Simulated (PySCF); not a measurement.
C₄H₅BO₂, SMILES C=CB1OC=CO1.

Geometry optimised at ωB97X-D3(BJ)/def2-SVP. This is a generated structure with no PubChem entry under its InChIKey; it may be hypothetical. Other conformers were not sampled.

Calculation: PySCF with PBE/def2-TZVP.

Symmetry labels are those of the subgroup Cs that the program uses (full group Cs).

**Question.** List the valence orbital energies around the gap with their symmetry. (Estimate from the structure and the level; the computed values follow.)

**Answer.** 
```json
[
 {"orbital": "HOMO−7", "symmetry": "A'", "energy (eV)": "-10.85"},
 {"orbital": "HOMO−6", "symmetry": "A'", "energy (eV)": "-9.86"},
 {"orbital": "HOMO−5", "symmetry": "A'", "energy (eV)": "-9.10"},
 {"orbital": "HOMO−4", "symmetry": "A\"", "energy (eV)": "-8.82"},
 {"orbital": "HOMO−3", "symmetry": "A'", "energy (eV)": "-8.62"},
 {"orbital": "HOMO−2", "symmetry": "A'", "energy (eV)": "-8.11"},
 {"orbital": "HOMO−1", "symmetry": "A\"", "energy (eV)": "-7.16"},
 {"orbital": "HOMO", "symmetry": "A\"", "energy (eV)": "-5.66"},
 {"orbital": "LUMO", "symmetry": "A\"", "energy (eV)": "-1.87"},
 {"orbital": "LUMO+1", "symmetry": "A\"", "energy (eV)": "-0.41"},
 {"orbital": "LUMO+2", "symmetry": "A'", "energy (eV)": "0.63"},
 {"orbital": "LUMO+3", "symmetry": "A'", "energy (eV)": "1.31"}
]
```
